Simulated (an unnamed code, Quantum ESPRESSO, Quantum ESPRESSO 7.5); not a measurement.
## Work function of Y(0001), 4 layers, one monolayer of Cl on fcc sites

How much energy does it take to lift an electron out of Y(0001), 4 layers, one monolayer of Cl on fcc sites, and how far do the settings matter?

Method: plane-wave DFT, PBE, GBRV ultrasoft pseudopotentials (geometry and cross-check by the unnamed code with PAW datasets; geometry under PBE), in Quantum ESPRESSO 7.5.

**1. The starting structure**

The cell holds 5 atoms: 4 Y and 1 Cl. Its edges and angles: a = 3.650 Å, b = 3.650 Å, c = 27.601 Å, α = 90.0°, β = 90.0°, γ = 60.0°. It derives from Y. Vacuum lies along c.

As a file:

```
CELL_PARAMETERS angstrom
3.65000 0.00000 0.00000
1.82500 3.16099 0.00000
0.00000 0.00000 27.60122
ATOMIC_POSITIONS crystal
Y 0.66667 0.66667 0.30071
Y 0.00000 0.00000 0.40459
Y 0.66667 0.66667 0.50846
Y 0.00000 0.00000 0.61234
Cl 0.33333 0.33333 0.68557
```

This run has no spin polarisation although its electron count is odd. A spin-polarised state was not tried and may lie lower.

**2. Relaxation with the unnamed code**

The geometry comes first, from a plane-wave PAW code, so that the later runs on this slab share one structure.

Input file input.yaml:

```yaml
crystal:
  lattice:
    - [3.65, 0.0, 0.0]
    - [1.825, 3.1609927238, 0.0]
    - [0.0, 0.0, 27.601225]
  atoms:
    - { symbol: "Y", position: [0.6666666667, 0.6666666667, 0.3007112909] }
    - { symbol: "Y", position: [0.0, 0.0, 0.4045862095] }
    - { symbol: "Y", position: [0.6666666667, 0.6666666667, 0.5084611281] }
    - { symbol: "Y", position: [0.0, 0.0, 0.6123360467] }
    - { symbol: Cl, position: [0.3333333333, 0.3333333333, 0.6855675237] }
kpoints:
  mp_grid: { grid: [6, 6, 1] }
hamiltonian:
  xc: pbe
scf:
  occupations: { method: fermi_dirac, width: 0.1 }
  convergence: { dr2_threshold: 1.0e-08 }
efield:
  axis: 3
  dipole_correction: true
  ramp_position: 0.97
  ramp_width: 0.04
relax:
  f_tol: 0.01
  constraints: [{ sites: [0, 1] }]
output:
  write_potential: true
  write_density: true
  volumetric_format: npy
```

On the command line:

```sh
> dft run input.yaml --threads 2 --pin off --max-ram 4096MiB --backend cpu --events-out ev --progress --plain --runs-dir out
```

Numbers of over 12 decimals in the logs are rounded to 6 here.

The program printed:

```text
Engine: dft, aarch64-unknown-linux-gnu
Pseudopotentials: kind: paw
Pseudopotential: Y, paw, valence charge 11, recommended cutoff 420 eV (normal), Y.paw
Pseudopotential: Cl, paw, valence charge 7, recommended cutoff 420 eV (normal), Cl.paw
Functional definition: PBE
  parameter kappa = 0.804
  parameter beta = 0.066725
  exchange = pbe_x(kappa = kappa, mu = beta*pi^2/3)
  correlation = pbe_c(beta = beta)
Crystal: 5 atoms, lattice volume = 318.453 Å³
Basis set: ecut = 420 eV, 6105 PW (Γ), exchange–correlation on 50×50×384 points (8 copies of the dense FFT grid, shifted against one another)
Bands: 31, of which v1, the nominal top of the filled ones, is band 26 counted from 1 (25 counted from 0)
Symmetry: 6 space group operations
Space group: P3m1 (ITA 156), of the structure as read, at distance tolerance 6.8e-5 Å
k-points: 7 of 36 (time reversal used)
Non-local potential: Y, projectors of the file, l = 0: 3, l = 1: 2, l = 2: 2, l = 3: 1
Non-local potential: Cl, projectors of the file, l = 0: 2, l = 1: 2, l = 2: 2
PAW form: soft (Blöchl's): semilocal exchange-correlation on the pseudo side does not see the compensation charge
PAW one-centre angular grid: Y, 590 points (default); XC on 64 Gauss nodes
PAW one-centre angular grid: Cl, 110 points (default); XC on 64 Gauss nodes
Initial density: superposition of atomic densities (neutral atoms: chi_scale 0, normalization atom), corrected by the library's trained network
Initial wavefunctions: pseudopotential atomic-orbital guess
Functional: x = pbe(κ = 0.804, μ = 0.219515), c = pbe(β = 0.066725)
SCF iter   1: F=—  HF=-16476.492390 eV  |F-HF|=—  |Δ(HF+E_count)|=         —  Δρ=6.86e-3  dr2=8.18e0  ethr=1.77e-3  p=-0.103 e·Å  D=-5.88e-2 V/Å  ΔV_dip=1.62 eV  dr2_dipole=3.64e0  V_vac-E_F(+/−)=4.74/3.12 eV  ⟨swp⟩=8.4  Hψ=1013  notcnv=0
efield: sawtooth ramp at fractional position 0.9700 (set: `efield.ramp_position`, or a place that a band, a saddle search or an elastic batch's reference lends), width 0.0400; the density the first Hamiltonian is built on has a dipole p = -0.103 e·Å; the dipole correction subtracts the counter field D = -5.88e-2 V/Å, which shifts the + side's vacuum level by +1.62 eV against the − side's; the planar-averaged density in the ramp window peaks in size at 3.6e-5 e/Å³
preconditioner: auto → LDOS  [metal: Δε(μ)=0.012 eV  Ē_g=3.080 eV  σ=0.100 eV  W_gap=0.03  n_scr=34 (ndim 8)  ℏωp=8.6 eV  f_vac=0.471  D(μ)=8.42/eV (n_scr^D=72)  β→1.0]
SCF iter   2: F=—  HF=-16476.387110 eV  |F-HF|=—  |Δ(HF+E_count)|=   1.05e-1  Δρ=1.77e-3  dr2=4.68e-2  ethr=1.77e-3  p=-0.151 e·Å  D=-8.57e-2 V/Å  ΔV_dip=2.36 eV  dr2_dipole=1.71e-2  V_vac-E_F(+/−)=5.62/3.25 eV  ⟨swp⟩=1.0  Hψ=273  notcnv=0
SCF iter   3: F=—  HF=-16476.385722 eV  |F-HF|=—  |Δ(HF+E_count)|=   1.39e-3  Δρ=9.14e-4  dr2=1.91e-2  ethr=9.17e-5  p=-0.133 e·Å  D=-7.53e-2 V/Å  ΔV_dip=2.08 eV  dr2_dipole=4.19e-3  V_vac-E_F(+/−)=5.38/3.30 eV  ⟨swp⟩=2.3  Hψ=324  notcnv=0
SCF iter   4: F=—  HF=-16476.384667 eV  |F-HF|=—  |Δ(HF+E_count)|=   1.05e-3  Δρ=3.62e-4  dr2=2.90e-3  ethr=3.74e-5  p=-0.140 e·Å  D=-7.93e-2 V/Å  ΔV_dip=2.19 eV  dr2_dipole=1.62e-4  V_vac-E_F(+/−)=5.51/3.32 eV  ⟨swp⟩=2.0  Hψ=243  notcnv=0
SCF iter   5: F=—  HF=-16476.384561 eV  |F-HF|=—  |Δ(HF+E_count)|=   1.06e-4  Δρ=1.46e-4  dr2=2.53e-4  ethr=5.69e-6  p=-0.137 e·Å  D=-7.76e-2 V/Å  ΔV_dip=2.14 eV  dr2_dipole=4.20e-5  V_vac-E_F(+/−)=5.48/3.34 eV  ⟨swp⟩=2.0  Hψ=254  notcnv=0
SCF iter   6: F=—  HF=-16476.384547 eV  |F-HF|=—  |Δ(HF+E_count)|=   1.34e-5  Δρ=4.63e-5  dr2=2.98e-5  ethr=4.96e-7  p=-0.136 e·Å  D=-7.74e-2 V/Å  ΔV_dip=2.14 eV  dr2_dipole=5.39e-6  V_vac-E_F(+/−)=5.49/3.35 eV  ⟨swp⟩=2.0  Hψ=288  notcnv=0
SCF iter   7: F=—  HF=-16476.384540 eV  |F-HF|=—  |Δ(HF+E_count)|=   7.02e-6  Δρ=1.60e-5  dr2=3.17e-6  ethr=5.84e-8  p=-0.136 e·Å  D=-7.71e-2 V/Å  ΔV_dip=2.13 eV  dr2_dipole=1.10e-8  V_vac-E_F(+/−)=5.49/3.36 eV  ⟨swp⟩=2.1  Hψ=268  notcnv=0
SCF iter   8: F=—  HF=-16476.384743 eV  |F-HF|=—  |Δ(HF+E_count)|=   2.03e-4  Δρ=6.46e-6  dr2=2.73e-7  ethr=6.22e-9  p=-0.135 e·Å  D=-7.70e-2 V/Å  ΔV_dip=2.12 eV  dr2_dipole=4.34e-8  V_vac-E_F(+/−)=5.49/3.36 eV  ⟨swp⟩=2.0  Hψ=314  notcnv=0
SCF iter   9: F=—  HF=-16476.384743 eV  |F-HF|=—  |Δ(HF+E_count)|=   1.08e-7  Δρ=2.41e-6  dr2=6.79e-8  ethr=5.36e-10  p=-0.135 e·Å  D=-7.69e-2 V/Å  ΔV_dip=2.12 eV  dr2_dipole=7.36e-9  V_vac-E_F(+/−)=5.49/3.37 eV  ⟨swp⟩=2.3  Hψ=364  notcnv=0
SCF iter  10: F=—  HF=-16476.384743 eV  |F-HF|=—  |Δ(HF+E_count)|=   7.22e-9  Δρ=1.05e-6  dr2=2.24e-8  ethr=1.33e-10  p=-0.135 e·Å  D=-7.69e-2 V/Å  ΔV_dip=2.12 eV  dr2_dipole=6.34e-10  V_vac-E_F(+/−)=5.49/3.37 eV  ⟨swp⟩=2.0  Hψ=278  notcnv=0
SCF iter  11: F=-16476.384743 eV  HF=-16476.384743 eV  |F-HF|=9.50e-10  |Δ(HF+E_count)|=   5.97e-9  Δρ=4.57e-7  dr2=1.06e-9  ethr=1.96e-11  p=-0.135 e·Å  D=-7.69e-2 V/Å  ΔV_dip=2.12 eV  dr2_dipole=6.52e-11  V_vac-E_F(+/−)=5.49/3.37 eV  ⟨swp⟩=9.0  Hψ=1423  notcnv=0
SCF 1 converged in 11 iterations: F = -16476.384743 eV  dr2 = 1.06e-9
  greatest PAW one-centre occupation: 0.994 electrons in one spin orbital (limit 2), on the Y atom at site 2 (counted from 0), in its partial waves of l = 0
relax step   1: F+E_penalty+E_count = -16476.38474286 eV  Δ(F+E_penalty+E_count) = +0.000e0 eV  max|allowed force component| = 1.319e0 eV/Å  Δτ_max = 0.0000 Å  (11 SCF iters, accepted)
Initial density: handed on by an earlier stage of this run
Initial wavefunctions: those handed on with the density
iter 1 solved again at ethr=1.51e-3 eV; its pass at ethr=3.10e-3 eV (dr2=7.72e-1 eV) is discarded
SCF iter   1: F=—  HF=-16476.624353 eV  |F-HF|=—  |Δ(HF+E_count)|=         —  Δρ=5.17e-3  dr2=6.04e-1  ethr=1.51e-3  p=-0.135 e·Å  D=-7.69e-2 V/Å  ΔV_dip=2.12 eV  dr2_dipole=2.64e-1  V_vac-E_F(+/−)=5.45/3.33 eV  ⟨swp⟩=1.0  Hψ=772  notcnv=0
efield: sawtooth ramp at fractional position 0.9700 (set: `efield.ramp_position`, or a place that a band, a saddle search or an elastic batch's reference lends), width 0.0400; the density the first Hamiltonian is built on has a dipole p = -0.135 e·Å; the dipole correction subtracts the counter field D = -7.69e-2 V/Å, which shifts the + side's vacuum level by +2.12 eV against the − side's; the planar-averaged density in the ramp window peaks in size at 6.4e-7 e/Å³
preconditioner: auto → LDOS  [metal: Δε(μ)=0.063 eV  Ē_g=3.167 eV  σ=0.100 eV  W_gap=0.15  n_scr=34 (ndim 8)  ℏωp=8.6 eV  f_vac=0.478  D(μ)=8.93/eV (n_scr^D=72)  β→1.0]
[...]
SCF iter   4: F=—  HF=-16476.547284 eV  |F-HF|=—  |Δ(HF+E_count)|=   1.36e-3  Δρ=3.29e-4  dr2=1.74e-3  ethr=9.30e-7  p=-0.083 e·Å  D=-4.71e-2 V/Å  ΔV_dip=1.30 eV  dr2_dipole=3.76e-4  V_vac-E_F(+/−)=4.66/3.36 eV  ⟨swp⟩=3.0  Hψ=389  notcnv=0
SCF iter   5: F=—  HF=-16476.547306 eV  |F-HF|=—  |Δ(HF+E_count)|=   2.20e-5  Δρ=1.20e-4  dr2=2.11e-4  ethr=1.77e-7  p=-0.082 e·Å  D=-4.67e-2 V/Å  ΔV_dip=1.29 eV  dr2_dipole=5.09e-5  V_vac-E_F(+/−)=4.65/3.36 eV  ⟨swp⟩=2.0  Hψ=365  notcnv=0
SCF iter   6: F=—  HF=-16476.547302 eV  |F-HF|=—  |Δ(HF+E_count)|=   3.61e-6  Δρ=2.38e-5  dr2=2.25e-6  ethr=2.13e-8  p=-0.082 e·Å  D=-4.67e-2 V/Å  ΔV_dip=1.29 eV  dr2_dipole=2.22e-7  V_vac-E_F(+/−)=4.65/3.36 eV  ⟨swp⟩=2.1  Hψ=404  notcnv=0
SCF iter   7: F=—  HF=-16476.547505 eV  |F-HF|=—  |Δ(HF+E_count)|=   2.02e-4  Δρ=8.58e-6  dr2=6.20e-7  ethr=2.28e-10  p=-0.082 e·Å  D=-4.67e-2 V/Å  ΔV_dip=1.29 eV  dr2_dipole=3.79e-8  V_vac-E_F(+/−)=4.65/3.36 eV  ⟨swp⟩=3.1  Hψ=481  notcnv=0
SCF iter   8: F=—  HF=-16476.547505 eV  |F-HF|=—  |Δ(HF+E_count)|=   1.58e-7  Δρ=2.48e-6  dr2=1.58e-7  ethr=6.28e-11  p=-0.082 e·Å  D=-4.67e-2 V/Å  ΔV_dip=1.29 eV  dr2_dipole=4.55e-8  V_vac-E_F(+/−)=4.65/3.36 eV  ⟨swp⟩=2.0  Hψ=397  notcnv=0
SCF iter   9: F=—  HF=-16476.547505 eV  |F-HF|=—  |Δ(HF+E_count)|=   1.47e-8  Δρ=8.87e-7  dr2=2.29e-8  ethr=1.60e-11  p=-0.082 e·Å  D=-4.67e-2 V/Å  ΔV_dip=1.29 eV  dr2_dipole=6.39e-9  V_vac-E_F(+/−)=4.65/3.36 eV  ⟨swp⟩=2.0  Hψ=362  notcnv=0
SCF iter  10: F=-16476.547505 eV  HF=-16476.547505 eV  |F-HF|=5.60e-10  |Δ(HF+E_count)|=   3.78e-9  Δρ=2.67e-7  dr2=6.13e-10  ethr=1.01e-12  p=-0.082 e·Å  D=-4.67e-2 V/Å  ΔV_dip=1.29 eV  dr2_dipole=4.91e-11  V_vac-E_F(+/−)=4.65/3.36 eV  ⟨swp⟩=8.3  Hψ=1302  notcnv=0
SCF 3 converged in 10 iterations: F = -16476.547505 eV  dr2 = 6.13e-10
relax step   3: F+E_penalty+E_count = -16476.54750469 eV  Δ(F+E_penalty+E_count) = -2.535e-2 eV  max|allowed force component| = 8.596e-2 eV/Å  Δτ_max = 0.1191 Å  (10 SCF iters, accepted)
SCF iter   1: F=—  HF=-16476.548492 eV  |F-HF|=—  |Δ(HF+E_count)|=         —  Δρ=5.55e-4  dr2=4.14e-2  ethr=1.54e-4  p=-0.082 e·Å  D=-4.67e-2 V/Å  ΔV_dip=1.29 eV  dr2_dipole=1.80e-2  V_vac-E_F(+/−)=4.64/3.35 eV  ⟨swp⟩=1.9  Hψ=349  notcnv=0
efield: sawtooth ramp at fractional position 0.9700 (set: `efield.ramp_position`, or a place that a band, a saddle search or an elastic batch's reference lends), width 0.0400; the density the first Hamiltonian is built on has a dipole p = -0.082 e·Å; the dipole correction subtracts the counter field D = -4.67e-2 V/Å, which shifts the + side's vacuum level by +1.29 eV against the − side's; the planar-averaged density in the ramp window peaks in size at 5.9e-7 e/Å³
preconditioner: auto → LDOS  [metal: Δε(μ)=0.058 eV  Ē_g=3.287 eV  σ=0.100 eV  W_gap=0.14  n_scr=34 (ndim 8)  ℏωp=8.6 eV  f_vac=0.480  D(μ)=8.75/eV (n_scr^D=72)  β→1.0]
SCF iter   2: F=—  HF=-16476.547889 eV  |F-HF|=—  |Δ(HF+E_count)|=   6.03e-4  Δρ=1.74e-4  dr2=5.93e-4  ethr=8.11e-5  p=-0.079 e·Å  D=-4.50e-2 V/Å  ΔV_dip=1.24 eV  dr2_dipole=5.07e-6  V_vac-E_F(+/−)=4.61/3.36 eV  ⟨swp⟩=1.0  Hψ=273  notcnv=0
SCF iter   3: F=—  HF=-16476.547883 eV  |F-HF|=—  |Δ(HF+E_count)|=   5.78e-6  Δρ=9.92e-5  dr2=1.36e-4  ethr=1.16e-6  p=-0.080 e·Å  D=-4.57e-2 V/Å  ΔV_dip=1.26 eV  dr2_dipole=7.75e-6  V_vac-E_F(+/−)=4.62/3.36 eV  ⟨swp⟩=2.0  Hψ=302  notcnv=0
SCF iter   4: F=—  HF=-16476.547867 eV  |F-HF|=—  |Δ(HF+E_count)|=   1.63e-5  Δρ=2.68e-5  dr2=1.21e-5  ethr=2.68e-7  p=-0.080 e·Å  D=-4.54e-2 V/Å  ΔV_dip=1.25 eV  dr2_dipole=4.86e-8  V_vac-E_F(+/−)=4.61/3.36 eV  ⟨swp⟩=2.3  Hψ=296  notcnv=0
SCF iter   5: F=—  HF=-16476.547872 eV  |F-HF|=—  |Δ(HF+E_count)|=   5.88e-6  Δρ=1.53e-5  dr2=2.67e-6  ethr=2.38e-8  p=-0.080 e·Å  D=-4.54e-2 V/Å  ΔV_dip=1.25 eV  dr2_dipole=1.99e-7  V_vac-E_F(+/−)=4.62/3.36 eV  ⟨swp⟩=2.0  Hψ=271  notcnv=0
SCF iter   6: F=—  HF=-16476.548068 eV  |F-HF|=—  |Δ(HF+E_count)|=   1.96e-4  Δρ=6.28e-6  dr2=3.44e-7  ethr=5.24e-9  p=-0.080 e·Å  D=-4.54e-2 V/Å  ΔV_dip=1.25 eV  dr2_dipole=5.21e-8  V_vac-E_F(+/−)=4.61/3.36 eV  ⟨swp⟩=2.0  Hψ=271  notcnv=0
SCF iter   7: F=—  HF=-16476.548068 eV  |F-HF|=—  |Δ(HF+E_count)|=   5.87e-8  Δρ=1.78e-6  dr2=4.16e-8  ethr=6.75e-10  p=-0.080 e·Å  D=-4.54e-2 V/Å  ΔV_dip=1.25 eV  dr2_dipole=1.36e-8  V_vac-E_F(+/−)=4.61/3.36 eV  ⟨swp⟩=2.7  Hψ=329  notcnv=0
SCF iter   8: F=-16476.548068 eV  HF=-16476.548068 eV  |F-HF|=7.75e-10  |Δ(HF+E_count)|=   1.49e-8  Δρ=5.03e-7  dr2=1.67e-9  ethr=1.96e-11  p=-0.080 e·Å  D=-4.54e-2 V/Å  ΔV_dip=1.25 eV  dr2_dipole=1.70e-12  V_vac-E_F(+/−)=4.61/3.36 eV  ⟨swp⟩=9.0  Hψ=1454  notcnv=0
SCF 4 converged in 8 iterations: F = -16476.548068 eV  dr2 = 1.67e-9
relax step   4: F+E_penalty+E_count = -16476.54806829 eV  Δ(F+E_penalty+E_count) = -5.636e-4 eV  max|allowed force component| = 5.878e-3 eV/Å  Δτ_max = 0.0118 Å  (8 SCF iters, accepted)
NSCF: frozen V_eff on 7 k-points
the band table was solved once a step of the walk had ended and its energy, with any forces and stress, was formed, with the checks that follow a solve (993 applications of the Hamiltonian). They found nothing against the state; the energy, forces and stress were not computed again (output.eigenvalues in the input reference)
SCF converged after 8 iterations
Free energy (F): -16476.548068 eV
Harris-Foulkes:  -16476.548068 eV  (|F-HF|=7.75e-10)
Internal energy: -16476.272374 eV  (E = F + TS)
E sigma→0 (E₀):  -16476.410221 eV
Entropy (-TS):   -0.275694 eV (-55.139 meV/atom)
Fermi energy:    2.241900 eV
Dipole field:    D = -0.045378 V/Å  (p = -0.079859 e·Å, saw-weighted, corrected)
Work function:   Φ+ = 4.6142 eV   Φ− = 3.3617 eV
Levels:          The Fermi level and band energies are counted from a zero that moves with the ramp; work functions are not
--- Per-component energies (eV) ---
  E_band       = -849.641791
  E_kinetic    = 1378.141067
  E_local      = -29922.929562  (includes V_loc(G=0)·N_el)
  E_nonlocal   = 228.664325
  E_hartree    = 14295.824967
  E_xc         = -798.156793
  E_vxc        = -915.186822  (∫ρ·V_xc dr)
  E_paw        = -11960.625556  (= ΣΔE_a)
  E_vpaw       = -209.800596  (= ΣTr[D̂ρ^β])
  E_aug_tail   = 0.000103  (compensation charges beyond the density's cutoff)
  E_efield     = 0.001812  (sawtooth field / dipole correction)
  E_vefield    = -0.183101  (∫n·V_field dr)
  E_ewald      = 10302.807262
  E_smearing   = -0.275694  (= −TS)
  E_closure    = 0.000000  (closes the sum)
  Σ components = -16476.548068   (vs F -16476.548068, Δ=0.00e0)
--- Forces (eV/Å), atoms counted from 1 ---
  atom   1  Y     -0.00000000     0.00000000     0.18105034
  atom   2  Y      0.00000000    -0.00000000    -0.17809661
  atom   3  Y     -0.00000000     0.00000000     0.00320742
  atom   4  Y      0.00000000     0.00000000    -0.00028923
  atom   5  Cl    -0.00000000     0.00000000    -0.00587823
  max |Σ_I F_I| component: 6.30e-6 eV/Å
--- Band table (eV; the first three rows and the last of 7) ---
  k-point 0: bands = [... 22 lower, -0.1049, 1.1421, 2.4070, 2.9597, 3.3979, 3.8002, 3.8002, 3.9251, ... 1 higher]
  k-point 1: bands = [... 22 lower, 0.3766, 1.3993, 2.3804, 2.5641, 3.1178, 3.1645, 3.4177, 3.8214, ... 1 higher]
  k-point 2: bands = [... 22 lower, 1.0557, 1.6068, 1.9336, 2.2163, 2.4406, 2.6124, 3.3179, 3.5473, ... 1 higher]
  k-point 6: bands = [... 22 lower, 1.6756, 1.7816, 1.8399, 2.1492, 2.3083, 2.6865, 2.7297, 2.8118, ... 1 higher]
--- Relaxed structure (4 steps of the walk, 4 accepted, 0 SCFs on fresh bases) ---
  F+E_penalty+E_count = -16476.54806829 eV   max|allowed force component| = 5.878e-3 eV/Å
  atoms:
    - { symbol: Y, position: [0.666667, 0.666667, 0.3007112909] }
    - { symbol: Y, position: [-1.850371707762447e-17, -1.850371707762447e-17, 0.404586] }
    - { symbol: Y, position: [0.666667, 0.666667, 0.509140] }
    - { symbol: Y, position: [-1.850371707762447e-17, -1.8503717077624468e-17, 0.612716] }
    - { symbol: Cl, position: [0.333333, 0.333333, 0.677462] }
```

Wall time 12 s (2 threads of Arm Neoverse V2, shared host); peak memory 0.49 GiB; 22 s of CPU time.

The steps of the relaxation:

```tsv
step	energy less that of the first step (eV)	largest force component (eV/Å)
1	0.0000	1.3185
2	-0.1374	0.6565
3	-0.1628	0.0860
4	-0.1633	0.0059
```

Forces are held to the 6 operations that the run works with; a distortion that breaks them can't arise in this run.

The atoms that moved most (Å):

```tsv
atom	dx	dy	dz	length
Cl5	0.000	0.000	-0.224	0.224
Y3	0.000	0.000	0.019	0.019
Y4	0.000	0.000	0.010	0.010
```

The relaxed structure:

```cif
data_structure
_symmetry_space_group_name_H-M 'P 1'
_symmetry_Int_Tables_number 1
_cell_length_a 3.6500
_cell_length_b 3.6500
_cell_length_c 27.6012
_cell_angle_alpha 90.000
_cell_angle_beta 90.000
_cell_angle_gamma 60.000
_cell_volume 318.45
loop_
_atom_site_label
_atom_site_type_symbol
_atom_site_fract_x
_atom_site_fract_y
_atom_site_fract_z
_atom_site_occupancy
Y1 Y 0.66667 0.66667 0.30071 1
Y2 Y 0.00000 0.00000 0.40459 1
Y3 Y 0.66667 0.66667 0.50914 1
Y4 Y 0.00000 0.00000 0.61272 1
Cl5 Cl 0.33333 0.33333 0.67746 1
```

The relaxation lowers the energy by 33 meV an atom. Held were the atoms numbered 1 and 2; the forces quoted are those on the free ones.

This step gave:

```
free energy                     : -16476.5481 eV
energy at zero smearing         : -16476.4102 eV
smearing term TS                : 0.2757 eV
Fermi energy                    : 2.242 eV
symmetry operations             : 6
work function of the upper face : 4.614 eV
work function of the lower face : 3.362 eV
dipole along the normal         : -0.07986 e·Å
```

[end of part 1 of 6]

[Logs are printed without paths, hosts, clocks, repeated set-up lines and the standing remarks that a program may print on its own settings, such as how far it seeks lower states.]

[Hosts, paths, dates, database ids (printed as entryN), source tags and the programs' standing remarks are cut or masked in the printed files.]

[Maps of the electrostatic potential energy from the unnamed code leave out the sawtooth potential of an applied field or a dipole correction, so their vacuum need not be flat; planar profiles and work functions include it.]
